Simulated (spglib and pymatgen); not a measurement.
**Er₃AlN structure problem**

```yaml
crystal:
  lattice:
    - [4.68651, 0.00000, 0.00000]
    - [0.00000, 4.68651, 0.00000]
    - [0.00000, 0.00000, 4.68651]
  atoms:
    - { symbol: Er, position: [0.50000, 0.50000, 0.00000] }
    - { symbol: Er, position: [0.00000, 0.50000, 0.50000] }
    - { symbol: Er, position: [0.50000, 0.00000, 0.50000] }
    - { symbol: Al, position: [0.00000, 0.00000, 0.00000] }
    - { symbol: N, position: [0.50000, 0.50000, 0.50000] }
```

Convert this structure to an XYZ file.


```xyz
5
Lattice="4.6865 0.0000 0.0000 0.0000 4.6865 0.0000 0.0000 0.0000 4.6865" Properties=species:S:1:pos:R:3 pbc="T T T"
Er     2.3433     2.3433     0.0000
Er     0.0000     2.3433     2.3433
Er     2.3433     0.0000     2.3433
Al     0.0000     0.0000     0.0000
N      2.3433     2.3433     2.3433
```

Structure: Materials Project mp-1017558, relaxed with DFT. Analysis: spglib and pymatgen, 0.01 Å.
